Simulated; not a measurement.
Input (RI-MP2/aug-cc-pVQZ):
A basis named .json is the Basis Set Exchange file of that set.

Input for the program:
```yaml
crystal:
  periodic: [false, false, false]
  atoms:
    - {symbol: Ge, position_ang: [-0.08027135, -0.03823055, 0.48885693]}
    - {symbol: O, position_ang: [0.56375199, -1.28176673, -0.83360902]}
    - {symbol: H, position_ang: [1.22471382, -0.78926245, -1.33354929]}
    - {symbol: O, position_ang: [-0.30119500, 1.40681380, -0.76537753]}
    - {symbol: H, position_ang: [-0.75648660, 1.01226333, -1.51798018]}
basis:
  gaussian:
    orbitals: aug-cc-pVQZ
    fitting: {mean_field: def2-universal-jkfit, correlation: aug-cc-pVQZ-RIFIT.json}
total_charge: -1
magnetization: {spin_polarized: true, initial_magnetization: 1}
correlation: {method: mp2, electrons: outside_noble_gas}
```

Output:

```
Functional definition: HF
integrals: 0.59 GiB planned
456 factors; integrals over basis functions are off by at most 2.3e0 eV
mean field: 1.22 GiB planned
mean field evaluation 1: about -60581.9109 eV, gradient 1.7e1 eV
mean field evaluation 2: about -60583.2230 eV, gradient 9.8e0 eV
mean field evaluation 4: about -60583.6941 eV, gradient 1.2e0 eV
mean field evaluation 8: about -60583.7973 eV, gradient 4.4e-3 eV
mean field evaluation 16: about -60582.7414 eV, gradient 6.4e-1 eV
mean field evaluation 32: about -60583.7548 eV, gradient 1.9e0 eV
mean field -60583.79733061 eV, -2226.4134867273 hartree, gradient 1.4e-6 eV, S^2 0.775314; 5 other end points of the search recorded, 0 dependent functions left out
16 core orbitals not correlated
758 factors; their error is unknown
reference -60583.79733061 eV, -2226.4134867273 hartree; 10, 9 occupied and 319, 320 virtual orbitals, 758 factors
second order -17.87758620 eV of doubles, -0.00000000 eV of singles
Total energy: -60601.67491681 eV, -2227.0704759022 hartree
```
